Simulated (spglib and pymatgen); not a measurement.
Simulated powder pattern, Cu Kα1, λ = 1.54056 Å (kinematic, ideal powder, no thermal factors, no anomalous dispersion; the 14 strongest lines at most, above 1 %, up to 2θ = 90°):

```json
[
 {"2θ (°)": "20.39", "I/Imax (%)": "19"},
 {"2θ (°)": "21.18", "I/Imax (%)": "58"},
 {"2θ (°)": "24.32", "I/Imax (%)": "42"},
 {"2θ (°)": "24.99", "I/Imax (%)": "100"},
 {"2θ (°)": "33.58", "I/Imax (%)": "67"},
 {"2θ (°)": "34.09", "I/Imax (%)": "55"},
 {"2θ (°)": "36.18", "I/Imax (%)": "58"},
 {"2θ (°)": "37.58", "I/Imax (%)": "19"},
 {"2θ (°)": "45.34", "I/Imax (%)": "21"},
 {"2θ (°)": "49.83", "I/Imax (%)": "16"},
 {"2θ (°)": "51.28", "I/Imax (%)": "37"},
 {"2θ (°)": "54.34", "I/Imax (%)": "15"},
 {"2θ (°)": "63.11", "I/Imax (%)": "22"},
 {"2θ (°)": "65.60", "I/Imax (%)": "15"}
]
```

Task: Pick the candidate that matches the pattern.
A) Ta9(FeS3)2, P-62m (No. 189), a = b = 10.2518 Å, c = 3.2921 Å, α = β = 90.00°, γ = 120.00°
B) Pb3SO6, P-1 (No. 2), a = 5.8057 Å, b = 7.2304 Å, c = 8.1072 Å, α = 102.67°, β = 91.01°, γ = 92.03°
C) Pb3SO6, Cmcm (No. 63), a = 10.3901 Å, b = 12.3743 Å, c = 6.0318 Å, α = β = γ = 90.00°
D) FeSO4, Pnma (No. 62), a = 8.7036 Å, b = 6.7473 Å, c = 4.7824 Å, α = β = γ = 90.00°

Result: D, FeSO4, Pnma (No. 62), a = 8.7036 Å, b = 6.7473 Å, c = 4.7824 Å, α = β = γ = 90.00°

Other candidates: Ta9(FeS3)2, DFT-relaxed, Materials Project mp-615821; Pb3SO6, DFT-relaxed, Materials Project mp-22577; Pb3SO6, DFT-relaxed, Materials Project mp-559143.

Structure: Materials Project mp-19254, relaxed with DFT. By spglib and pymatgen, symprec 0.01 Å.
